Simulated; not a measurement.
C$_{4}$H$_{10}$Zn, triplet, at a GFN2-xTB geometry (such geometries of metal compounds can be far from the true shape) (a higher spin typed on purpose: for a closed-shell molecule this is an excited state). Base run: SVWN5/STO-3G.

Input for the program:
Input for the program:
```yaml
crystal:
  periodic: [false, false, false]
  atoms:
    - {symbol: Zn, position_ang: [-0.37528979, 0.18243967, 0.99339466]}
    - {symbol: C, position_ang: [1.69930461, -0.68589563, -0.02525953]}
    - {symbol: C, position_ang: [1.52989648, -2.16325062, -0.19280947]}
    - {symbol: H, position_ang: [2.43563050, -0.40861454, 0.72142499]}
    - {symbol: H, position_ang: [1.83102170, -0.14668714, -0.95367365]}
    - {symbol: H, position_ang: [0.73111761, -2.39310900, -0.89637408]}
    - {symbol: H, position_ang: [1.31002125, -2.64887367, 0.75799703]}
    - {symbol: H, position_ang: [2.44888771, -2.61766265, -0.58457780]}
    - {symbol: C, position_ang: [-1.18070437, 0.43394040, -1.32714972]}
    - {symbol: C, position_ang: [-0.78886695, 1.80282015, -1.78750946]}
    - {symbol: H, position_ang: [-2.24946250, 0.30148551, -1.19762412]}
    - {symbol: H, position_ang: [-0.73181495, -0.36987472, -1.89486316]}
    - {symbol: H, position_ang: [0.29386078, 1.91129168, -1.83095053]}
    - {symbol: H, position_ang: [-1.19244613, 2.57397888, -1.13126329]}
    - {symbol: H, position_ang: [-1.17590079, 1.99918975, -2.79556629]}
basis:
  gaussian:
    orbitals: STO-3G
hamiltonian:
  xc: {name: SVWN5}
magnetization: {spin_polarized: true, initial_magnetization: 2}
```

Variants of this job, named by their change:

| change | ΔE vs base (µEh) | outcome |
|---|---|---|
| base | 0.0 | converged |
| point_charge = charge:1.0 position_ang:-0.9474, -4.399, 3.6389 | 661 | converged |
| fitting.mean_field = cc-pVTZ-JKFIT | - | input refused |
| final_grid = 14, 28, 59 | -0.6 | converged |
| lower_state_search = full | 0.0 | converged |
| lower_state_search = off | 0.0 | converged |
| lower_state_search = light | 0.0 | converged |
| point_charge = charge:-1.0 position_ang:-3.1363, -4.6333, -3.542 | -775 | converged |
| forces = on | 0.0 | converged |
| final_grid = 10, 20, 41 | 0.0 | converged |
| accuracy = high | 10.6 | converged |

- fitting.mean_field = cc-pVTZ-JKFIT: ended with `Error: cc-pvtz-jkfit.bse: the basis set cc-pVTZ-JKFIT has no functions for Zn`
